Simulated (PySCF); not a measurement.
Gas-phase reaction: SnHCl3 + SnHCl ⇌ 2 SnCl2 + 2 H

Computed with PySCF and rigid-rotor harmonic-oscillator thermochemistry at 1 bar. † marks an energy on the PBE0/def2-TZVP geometry and frequencies; other levels use their own. MP2 and CCSD(T) freeze the core. Open shells (unrestricted): H (multiplicity 2); the rest are closed-shell singlets. Sn: scalar-relativistic def2 core potential, no spin-orbit coupling. SnHCl3, SnHCl: computed as isolated molecules; such fragments, hydroxides, amides, oligomers or adducts are transient or little studied in the gas. MP2 isn't extrapolated to the basis-set limit; its ΔH°(298 K) is 320.3 kJ in def2-SVP and 306.6 kJ in def2-TZVPP. CCSD(T) isn't extrapolated to the basis-set limit; its ΔH°(298 K) is 338.6 kJ in def2-SVP and 344.7 kJ in def2-TZVPP. The harmonic model lacks anharmonicity and excited electronic states, which grow with temperature; levels with a mode under 35 cm⁻¹ are left out. Soft modes under 120 cm⁻¹ make the harmonic entropy rough for SnHCl3, SnCl2.

| level | ΔE electronic, kJ | ΔH°(298 K), kJ | ΔS°(298 K), J/K | ΔG°(800 K), kJ |
|---|---|---|---|---|
| BLYP/def2-TZVP† | 305 | 280 | 222 | 99 |
| CCSD(T)/def2-TZVPP† | 369 | 345 | 222 | 163 |
| M06-2X/def2-TZVP† | 359 | 334 | 222 | 153 |
| MP2/def2-SVP† | 345 | 320 | 222 | 139 |
| MP2/def2-TZVPP† | 331 | 307 | 222 | 125 |
| PBE0/def2-TZVP | 339 | 314 | 222 | 133 |
| r2SCAN/def2-TZVP† | 346 | 321 | 222 | 140 |
| LDA/def2-TZVP† | 385 | 361 | 222 | 179 |
| ωB97M-V/def2-TZVP† | 362 | 338 | 222 | 156 |
| ωB97X-V/def2-TZVP† | 370 | 345 | 222 | 164 |
ΔH° is lowest at BLYP/def2-TZVP† and highest at LDA/def2-TZVP†. No reference value is set beside these.
